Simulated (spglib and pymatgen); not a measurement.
CeSi3Ru in I4mm

```cif
data_Ce2Ru2Si6
_chemical_formula_sum 'Ce2 Si6 Ru2'
_space_group_name_H-M_alt 'I4mm'
_space_group_IT_number 107
_space_group_name_Hall 'I 4 -2'
_cell_length_a 4.19761
_cell_length_b 4.19761
_cell_length_c 9.93204
_cell_angle_alpha 90.000
_cell_angle_beta 90.000
_cell_angle_gamma 90.000
loop_
_atom_site_label
_atom_site_type_symbol
_atom_site_symmetry_multiplicity
_atom_site_Wyckoff_symbol
_atom_site_fract_x
_atom_site_fract_y
_atom_site_fract_z
_atom_site_occupancy
Ce1 Ce 2 a 0.00000 0.00000 0.42403 1
Si1 Si 4 b 0.00000 0.50000 0.15750 1
Si2 Si 2 a 0.00000 0.00000 0.00087 1
Ru1 Ru 2 a 0.00000 0.00000 0.76504 1
```

Question: Describe the stacking of atomic layers parallel to (001) and the surface mesh of an ideal cut.

Answer: Surface mesh 4.198 Å × 4.198 Å, angle 90.0°, area 17.62 Å². The stacking repeats (up to a lateral shift) every 4.966 Å. Layers (atoms within 0.1 Å grouped), per mesh:

```tsv
layer	height (Å)	atoms	gap to next (Å)
1	0.00	Ce	0.76
2	0.76	Si	1.56
3	2.32	Si2	1.07
4	3.39	Ru	1.58
```

The structure is the DFT-relaxed one (GGA, GGA+U or r2SCAN) of Materials Project entry mp-13120. By spglib and pymatgen, symprec 0.01 Å.
